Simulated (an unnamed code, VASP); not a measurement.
# Mg3SbF3 in two plane-wave programs, part 3 of 3

Aim: how closely do two programs agree when they are given the same cell, functional and k mesh? The cell is generated by rule, not measured, and may not be a known phase. The cell is taken from a series of runs on this material, whose earlier steps may have relaxed, scaled, displaced or heated it; both programs get it as it stands.

VASP 6.6.1 and the unnamed code.

So far: The structure; VASP: zone-centre phonons, PBEsol.

The structure was built from a prototype and need not be the compound's stable phase.

## (3) the unnamed code: zone-centre phonons, PBEsol

Level of this step: the unnamed code beside VASP: Kohn-Sham DFT, plane waves, PBEsol (unnamed code).

Unnamed-code runs on norm-conserving files, of PseudoDojo where its log says so.

The same cell, functional and mesh now go to the unnamed code, which takes its cutoff from its data sets.

File input.yaml:

```yaml
crystal:
  lattice:
    - [3.8636943756, 2.2307049878, 3.0241099165]
    - [-3.8636943756, 2.2307049878, 3.0241099165]
    - [0.0, -4.4614099756, 3.0241099165]
  atoms:
    - { symbol: Mg, position: [0.5840047959, 0.5840047959, 0.9852192262] }
    - { symbol: Mg, position: [0.9852192262, 0.5840047959, 0.5840047959] }
    - { symbol: Mg, position: [0.5840047959, 0.9852192262, 0.5840047959] }
    - { symbol: Sb, position: [0.4572804477, 0.4572804477, 0.4572804477] }
    - { symbol: F, position: [0.9280375551, 0.9280375551, 0.5414318795] }
    - { symbol: F, position: [0.5414318795, 0.9280375551, 0.9280375551] }
    - { symbol: F, position: [0.9280375551, 0.5414318795, 0.9280375551] }
kpoints:
  mp_grid: { grid: [6, 6, 6] }
hamiltonian:
  xc: pbesol
  pseudopotentials: { kind: nc, accuracy: standard }
scf:
  occupations: { method: fixed }
output:
  eigenvalues: true
phonons:
  method: dfpt
  dielectric: true
  rigid_motions: translations
```

The run is started by

```
$ dft run input.yaml --threads 4 --pin off --max-ram 14336MiB --backend cpu --events-out ev --progress --plain --runs-dir out
```

Numbers of over 12 decimals in the logs are rounded to 6 here.

What it wrote:

```text
Engine: dft, aarch64-unknown-linux-gnu
Pseudopotentials: kind: nc
Pseudopotential: Mg, nc, valence charge 10, recommended cutoff 1142.878222 eV (normal), Mg.nc.paw (PseudoDojo's, or run here from an input of PseudoDojo's; its table is named by hamiltonian.pseudopotentials.accuracy)
Pseudopotential: Sb, nc, valence charge 15, recommended cutoff 1088.45545 eV (normal), Sb.nc.paw (PseudoDojo's, or run here from an input of PseudoDojo's; its table is named by hamiltonian.pseudopotentials.accuracy)
Pseudopotential: F, nc, valence charge 7, recommended cutoff 1142.878222 eV (normal), F.nc.paw (PseudoDojo's, or run here from an input of PseudoDojo's; its table is named by hamiltonian.pseudopotentials.accuracy)
Functional definition: PBEsol
  exchange = pbesol_x
  correlation = pbesol_c
Crystal: 7 atoms, lattice volume = 156.385 Å³
Basis set: ecut = 1142.878222 eV, 13733 PW (Γ), exchange–correlation on 120×120×120 points (8 copies of the dense FFT grid, shifted against one another)
Bands: 40, of which v1, the nominal top of the filled ones, is band 33 counted from 1 (32 counted from 0)
Symmetry: 6 space group operations
k-points: 112 of 216 (irreducible under 1 space group operation, time reversal used)
Non-local potential: Mg, projectors of the file, l = 0: 2, l = 1: 2
Non-local potential: Sb, projectors of the file, l = 0: 2, l = 1: 2, l = 2: 2, l = 3: 2
Non-local potential: F, projectors of the file, l = 0: 2, l = 1: 2, l = 2: 1
Initial density: superposition of atomic densities (chi_scale 0.1, normalization cell, long waves kept (reshape's long-wave potential 0.60 eV rms))
Initial wavefunctions: pseudopotential atomic-orbital guess
Functional: x = pbesol(κ = 0.804, μ = 0.123457), c = pbesol(β = 0.046)
SCF iter   1: F=—  HF=-9339.952460 eV  |F-HF|=—  |Δ(HF+E_count)|=         —  Δρ=1.92e-1  dr2=6.30e1  ethr=3.10e-3  ⟨swp⟩=5.9  Hψ=18774  notcnv=0  defer=449
preconditioner: auto → Resta (q_TF=auto, 2.363 Å⁻¹)  ε∞=6.1  [insulator: Δε(μ)=0.583 eV  Ē_g=6.719 eV  n_scr=32 (ndim 8)  ℏωp=15.1 eV  f_vac=0.149  ε∞_Penn≈6.1]
SCF iter   2: F=—  HF=-9327.077509 eV  |F-HF|=—  |Δ(HF+E_count)|=    1.29e1  Δρ=7.45e-2  dr2=7.55e0  ethr=3.10e-3  ⟨swp⟩=5.0  Hψ=14101  notcnv=0  defer=519
SCF iter   3: F=—  HF=-9325.086713 eV  |F-HF|=—  |Δ(HF+E_count)|=    1.99e0  Δρ=2.51e-2  dr2=2.53e0  ethr=3.10e-3  ⟨swp⟩=2.6  Hψ=7496  notcnv=0  defer=546
SCF iter   4: F=—  HF=-9324.213474 eV  |F-HF|=—  |Δ(HF+E_count)|=   8.73e-1  Δρ=9.18e-3  dr2=4.98e-1  ethr=3.10e-3  ⟨swp⟩=3.1  Hψ=5948  notcnv=0  defer=548
SCF iter   5: F=—  HF=-9324.020528 eV  |F-HF|=—  |Δ(HF+E_count)|=   1.93e-1  Δρ=2.49e-3  dr2=4.84e-2  ethr=7.54e-4  ⟨swp⟩=3.4  Hψ=7151  notcnv=0  defer=555
SCF iter   6: F=—  HF=-9324.013918 eV  |F-HF|=—  |Δ(HF+E_count)|=   6.61e-3  Δρ=1.10e-3  dr2=2.57e-3  ethr=7.34e-5  ⟨swp⟩=3.1  Hψ=6378  notcnv=0  defer=558
SCF iter   7: F=—  HF=-9324.017494 eV  |F-HF|=—  |Δ(HF+E_count)|=   3.58e-3  Δρ=4.25e-4  dr2=3.51e-4  ethr=3.90e-6  ⟨swp⟩=2.9  Hψ=6892  notcnv=0  defer=558
SCF iter   8: F=—  HF=-9324.018618 eV  |F-HF|=—  |Δ(HF+E_count)|=   1.12e-3  Δρ=1.27e-4  dr2=3.46e-5  ethr=5.32e-7  ⟨swp⟩=2.9  Hψ=7331  notcnv=0  defer=558
SCF iter   9: F=—  HF=-9324.018737 eV  |F-HF|=—  |Δ(HF+E_count)|=   1.19e-4  Δρ=5.00e-5  dr2=3.26e-6  ethr=5.25e-8  ⟨swp⟩=2.0  Hψ=6845  notcnv=0  defer=555
SCF iter  10: F=—  HF=-9324.018542 eV  |F-HF|=—  |Δ(HF+E_count)|=   1.96e-4  Δρ=1.70e-5  dr2=4.50e-7  ethr=4.94e-9  ⟨swp⟩=2.0  Hψ=6837  notcnv=0  defer=526
SCF iter  11: F=—  HF=-9324.018543 eV  |F-HF|=—  |Δ(HF+E_count)|=   1.31e-6  Δρ=4.24e-6  dr2=5.41e-8  ethr=6.82e-10  ⟨swp⟩=2.0  Hψ=6645  notcnv=0  defer=527
SCF iter  12: F=—  HF=-9324.018543 eV  |F-HF|=—  |Δ(HF+E_count)|=   1.70e-7  Δρ=1.72e-6  dr2=5.71e-9  ethr=8.19e-11  ⟨swp⟩=2.4  Hψ=6219  notcnv=0  defer=527
SCF iter  13: F=—  HF=-9324.018543 eV  |F-HF|=—  |Δ(HF+E_count)|=   6.89e-9  Δρ=1.41e-6  dr2=2.21e-9  ethr=8.65e-12  ⟨swp⟩=2.0  Hψ=6080  notcnv=0  defer=527
SCF iter  14: F=—  HF=-9324.018543 eV  |F-HF|=—  |Δ(HF+E_count)|=   1.37e-9  Δρ=3.08e-7  dr2=1.33e-10  ethr=3.35e-12  ⟨swp⟩=2.0  Hψ=6080  notcnv=0  defer=527
SCF iter  15: F=-9324.018543 eV  HF=-9324.018543 eV  |F-HF|=1.82e-11  |Δ(HF+E_count)|=  2.55e-10  Δρ=5.64e-8  dr2=8.16e-12  ethr=1.00e-12  ⟨swp⟩=18.4  Hψ=33064  notcnv=0
SCF 1 converged in 15 iterations: F = -9324.018543 eV  dr2 = 8.16e-12
NSCF: frozen V_eff on 2 k-points
DFPT response loops at Γ: preconditioner auto → none (the input reference at scf.mixing.eps_inf says where Resta's filter doesn't serve); β = 0.50; Broyden in place of MSR1
── the response to a field inside a basis, on 8×8×8 k-points: an SCF that follows is theirs, and a resumed run solves both again ──
Bands: 34, of which v1, the nominal top of the filled ones, is band 33 counted from 1 (32 counted from 0)
k-points: 60 of 512 (time reversal used)
Initial density: handed on by an earlier stage of this run
Initial wavefunctions: pseudopotential atomic-orbital guess (no wavefunctions were taken with the density)
Eigensolver: Dense (60 Hₖ)
SCF iter   1: F=—  HF=-9323.820754 eV  |F-HF|=—  |Δ(HF+E_count)|=         —  Δρ=4.57e-4  dr2=5.93e-5  ethr=1.00e-1
preconditioner: auto → Resta (q_TF=auto, 2.363 Å⁻¹)  ε∞=4.9  [insulator: Δε(μ)=2.717 eV  Ē_g=7.622 eV  n_scr=32 (ndim 8)  ℏωp=15.1 eV  f_vac=0.220  ε∞_Penn≈4.9]
SCF iter   2: F=—  HF=-9323.820775 eV  |F-HF|=—  |Δ(HF+E_count)|=   2.16e-5  Δρ=2.24e-4  dr2=1.60e-5  ethr=8.99e-8
SCF iter   3: F=—  HF=-9323.820786 eV  |F-HF|=—  |Δ(HF+E_count)|=   1.06e-5  Δρ=4.14e-5  dr2=1.06e-6  ethr=2.43e-8
SCF iter   4: F=—  HF=-9323.820786 eV  |F-HF|=—  |Δ(HF+E_count)|=  6.75e-10  Δρ=8.21e-6  dr2=1.48e-7  ethr=1.61e-9
SCF iter   5: F=-9323.820786 eV  HF=-9323.820786 eV  |F-HF|=2.95e-8  |Δ(HF+E_count)|=   3.72e-8  Δρ=2.91e-6  dr2=2.48e-8  ethr=2.24e-10
SCF 1 converged in 5 iterations: F = -9323.820786 eV  dr2 = 2.48e-8
DFPT response loops at Γ: mixed as the last ones told, above
WARN: field response: ε∞ stands inside a basis, on 8×8×8 points; the force constants stand on the 6×6×6 k-mesh, whose period is 13.25 times the interband length at k = (0.0000, 0.0000, 0.0000), direct gap 2.464 eV, under 14: take them and everything formed from them as unconverged, and compare with a denser kpoints.mp_grid
SCF converged after 15 iterations
Free energy (F): -9324.018543 eV
Harris-Foulkes:  -9324.018543 eV  (|F-HF|=1.82e-11)
Internal energy: -9324.018543 eV  (E = F + TS)
E sigma→0 (E₀):  -9324.018543 eV
Fermi energy:    2.831755 eV
--- Per-component energies (eV) ---
  E_band       = -1513.653383
  E_kinetic    = 5534.454921
  E_local      = -10053.879708  (includes V_loc(G=0)·N_el)
  E_nonlocal   = -2989.673946
  E_hartree    = 3854.504662
  E_xc         = -1692.986175
  E_vxc        = -1713.564072  (∫ρ·V_xc dr)
  E_ewald      = -3976.438296
  E_smearing   = -0.000000  (= −TS)
  E_closure    = 0.000000  (closes the sum)
  Σ components = -9324.018543   (vs F -9324.018543, Δ=0.00e0)
--- Band table (eV; the first three rows and the last of 112) ---
  k-point 0: bands = [... 29 lower, -1.0248, 2.4502, 2.4502, 2.8318, 5.2957, 5.7474, 5.7474, 9.3362, ... 3 higher]
  k-point 1: bands = [... 29 lower, -1.0165, 2.0704, 2.4367, 2.7505, 5.5508, 5.8395, 6.3787, 9.1151, ... 3 higher]
  k-point 2: bands = [... 29 lower, -1.0216, 1.4496, 2.4095, 2.7119, 5.8590, 6.0387, 7.8736, 8.6345, ... 3 higher]
  k-point 111: bands = [... 29 lower, -0.9641, 1.7853, 1.7853, 2.2734, 6.6744, 6.6744, 7.2227, 9.5998, ... 3 higher]
--- Phonons (Γ-DFPT): 8 representative perturbations + reference, on 112 of 216 k-points (Σ response iterations 30) ---
  k mesh reduced under 1 symmetry operation, with k and −k counted as one. Each operation leaves every solved perturbation unchanged. A smaller set is not considered because the run solves the response to a homogeneous field
  ASR residual: 9.544e-3 → 0.000e0 eV/Å²; symmetrization residual: 4.566e-5 eV/Å²
  ASR residual per site (eV/Å²): 9.54e-3 8.28e-3 8.28e-3 3.07e-5 7.95e-5 7.72e-5 7.72e-5
  Γ frequencies (cm⁻¹): 0.00 0.00 0.00 82.22 82.22 94.37 128.51 130.63 130.63 169.09 169.09 195.52 250.85 250.85 277.25 425.01 429.96 429.96 471.40 471.84 471.84
  ε∞ (high-frequency dielectric tensor):
        3.715736     0.000000    -0.000000
        0.000000     3.715736    -0.000000
       -0.000000    -0.000000     3.586570
  ε⁰ (static dielectric tensor: ions relaxed, cell fixed):
        6.818053     0.000000    -0.000000
        0.000000     6.818053    -0.000000
       -0.000000    -0.000000     7.405207
  ε⁰ − ε∞ (ionic part):
        3.102317     0.000000    -0.000000
        0.000000     3.102317    -0.000000
       -0.000000    -0.000000     3.818638
  softest optical mode at Γ: 82.22 cm⁻¹; the repairs (sum rule, projections) moved no ω² at Γ by more than (11.14 cm⁻¹)²
  Born effective charges Z* (e; rows j = field, columns β = displacement):
    site 0:
         1.19954    0.00000    0.00000
        -0.00000    2.64531   -0.84177
        -0.00000   -0.80843    1.74346
    site 1:
         2.28387    0.62603    0.72899
         0.62603    1.56098    0.42088
         0.70012    0.40422    1.74346
    site 2:
         2.28387   -0.62603   -0.72899
        -0.62603    1.56098    0.42088
        -0.70012    0.40422    1.74346
    site 3:
        -1.85361    0.00000   -0.00000
        -0.00000   -1.85361    0.00000
         0.00000    0.00000   -1.50143
    site 4:
        -1.72602    0.00000    0.00000
        -0.00000   -0.88310   -0.56212
        -0.00000   -0.50698   -1.24298
    site 5:
[...]
site 6:
[...]
Z* charge neutrality: 7.405e-3 e pre-enforcement
  solved inside a basis spanned on kpoints, on 8×8×8 k-points, its susceptibility summed on 10×10×10: ε∞ is read to err by 1.6e-2, Z* by 2.6e-2 e (field_mesh: kpoints solves on kpoints); Z* is corrected for what the basis lacks
  optical modes at Γ without the LO–TO term, one row a degenerate level:
      ω (cm⁻¹)  modes    IR ((D/Å)²/amu)
[...]
optical modes at Γ + LO–TO along q̂ = [1.0000, 0.0000, 0.0000]:
      ω (cm⁻¹)  modes    IR ((D/Å)²/amu)
[...]
optical modes at Γ + LO–TO along q̂ = [0.0000, 1.0000, 0.0000]:
      ω (cm⁻¹)  modes    IR ((D/Å)²/amu)
[...]
optical modes at Γ + LO–TO along q̂ = [0.0000, 0.0000, 1.0000]:
      ω (cm⁻¹)  modes    IR ((D/Å)²/amu)
[...]
169.09      2             0.3680
        215.30      1             0.7910
        250.85      2            16.3172
        347.76      1            10.3679
        429.96      2             0.4336
        441.55      1             6.3457
        471.40      1             0.0000
        471.84      2            24.5973
```

The job ended after 29 min (4 threads of Arm Neoverse N1, shared host; peak memory 9.7 GiB).

## (4) Side by side

Known differences besides the potentials themselves: fixed occupations in the unnamed code, narrow Gaussian smearing in VASP; VASP's response is taken on the typed mesh, the unnamed code refines its own for the field response alone; the data sets hold 66 valence electrons in the unnamed code (on norm-conserving files, of PseudoDojo where its log says so) and 32 in VASP; the cutoff is 1142.88 eV in the unnamed code and 600 eV in VASP. Total energies have different zeros and are not compared.

Both answers:

| quantity | unnamed code | VASP | difference |
| --- | --- | --- | --- |
| ε∞ xx | 3.72 | 3.71 | +0.19 % |
| ε∞ yy | 3.72 | 3.71 | +0.19 % |
| ε∞ zz | 3.59 | 3.60 | -0.26 % |
| Born charge of Mg1 (mean of the diagonal) (e) | 1.86 | 1.86 | +0.01 |
| Born charge of Sb4 (mean of the diagonal) (e) | -1.74 | -1.73 | -0.01 |
| Born charge of F5 (mean of the diagonal) (e) | -1.28 | -1.28 | 0.00 |
| optical mode 1 to 2 (cm⁻¹) | 82.2 | 80.4 | +2.31 % |
| optical mode 3 (cm⁻¹) | 94.4 | 91.6 | +3.04 % |
| optical mode 4 (cm⁻¹) | 128.5 | 128.2 | +0.21 % |
| optical mode 5 to 6 (cm⁻¹) | 130.6 | 129.4 | +0.95 % |
| optical mode 7 to 8 (cm⁻¹) | 169.1 | 168.6 | +0.30 % |
| optical mode 9 (cm⁻¹) | 195.5 | 195.9 | -0.20 % |
| optical mode 10 to 11 (cm⁻¹) | 250.8 | 252.8 | -0.79 % |
| optical mode 12 (cm⁻¹) | 277.2 | 277.5 | -0.10 % |
| optical mode 13 (cm⁻¹) | 425.0 | 427.4 | -0.57 % |
| optical mode 14 to 15 (cm⁻¹) | 430.0 | 432.9 | -0.69 % |
| optical mode 16 (cm⁻¹) | 471.4 | 475.5 | -0.86 % |
| optical mode 17 to 18 (cm⁻¹) | 471.8 | 475.5 | -0.77 % |

Modes are paired by rising frequency, not by their patterns, so a pair may set unlike modes beside each other; they are those without the splitting of longitudinal modes.

## (5) Outcome

```json
{
 "r.m.s. difference of the optical zone-centre modes, each program's sorted by frequency (zone-centre phonons, PBEsol)": "2.3 cm⁻¹",
 "difference in optical mode 3 (zone-centre phonons, PBEsol)": "+3.0 %"
}
```

In words: The r.m.s. difference of the optical zone-centre modes, each program's sorted by frequency is 2.3 cm⁻¹ (zone-centre phonons, PBEsol). The data sets hold unlike numbers of valence electrons (66 in the unnamed code and 32 in VASP), so part of the differences may come from the potentials. Among the rows given in per cent, the largest difference of the zone-centre phonons, PBEsol pair is in optical mode 3, +3.0 %. Such differences can come from data sets, numerical settings and the points named under the comparisons, not from the functional's error against experiment.

[Lines on the potential files, build, host, timing and source positions are cut from VASP's logs without a mark.]

[Logs are printed without paths, hosts, clocks, repeated set-up lines and the standing remarks that a program may print on its own settings, such as how far it seeks lower states.]

[Hosts, paths, dates, database ids (printed as entryN), source tags and the programs' standing remarks are cut or masked in the printed files.]

[VASP runs that did not converge can be left out without a line of their own.]
